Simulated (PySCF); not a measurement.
Gas-phase reaction: 2 SiF3 + SiH4 ⇌ 3 SiF2 + 2 H2

Energies from PySCF, thermal terms from the rigid-rotor harmonic-oscillator model, ideal gas at 1 bar. Table values come from the NASA 1993 polynomials. After a fit of one offset per element over all species, the range-separated, M06-2X, PBE0/def2-QZVP and CCSD(T)/def2-TZVPP enthalpies, where run, lie to one side of the table for SiF3 (+99 kJ/mol), SiF2 (-43 kJ/mol): a fault of the table's entry, another state or a shared error of the levels is possible; this was not checked at source. † marks an energy on the PBE0/def2-TZVP geometry and frequencies; other levels use their own. MP2 and CCSD(T) freeze the core. 6-31G* has spherical d functions here. Open shells (unrestricted): SiF3 (multiplicity 2); the rest are closed-shell singlets. B3LYP is the form with VWN-RPA correlation. For this reaction the table lies outside the span of B3LYP, CCSD(T), M06-2X, MP2, PBE0, r2SCAN, ωB97M-V, ωB97X-V in their largest bases here; which side is off was not settled. MP2 isn't extrapolated to the basis-set limit; its ΔH°(298 K) is 105.6 kJ in def2-SVP and 110.5 kJ in def2-TZVPP. CCSD(T) isn't extrapolated to the basis-set limit; its ΔH°(298 K) is 65.4 kJ in def2-SVP and 78.6 kJ in def2-TZVPP. The harmonic model lacks anharmonicity and excited electronic states, which grow with temperature; levels with a mode under 35 cm⁻¹ are left out. The table's entry may be an old estimate for SiF3, SiF2 (not checked at source).

| level | ΔH°(298 K), kJ | minus table | ΔG°(600 K), kJ |
|---|---|---|---|
| table | 372.8 | - | 213.3 |
| B3LYP/6-31G* | 54.7 | -318.1 | -104.0 |
| B3LYP/def2-TZVP† | 60.5 | -312.3 | -98.5 |
| BLYP/def2-TZVP† | 16.4 | -356.4 | -142.7 |
| CCSD(T)/def2-TZVPP† | 78.6 | -294.2 | -80.5 |
| HF/6-31G* | 180.0 | -192.8 | 19.8 |
| HF/def2-TZVP† | 208.7 | -164.1 | 49.6 |
| M06-2X/def2-TZVP† | 88.4 | -284.4 | -70.7 |
| MP2/def2-SVP† | 105.6 | -267.2 | -53.5 |
| PBE/def2-TZVP† | 71.2 | -301.6 | -87.8 |
| PBE0/def2-QZVP† | 116.5 | -256.3 | -42.6 |
| PBE0/def2-TZVP | 118.0 | -254.8 | -41.1 |
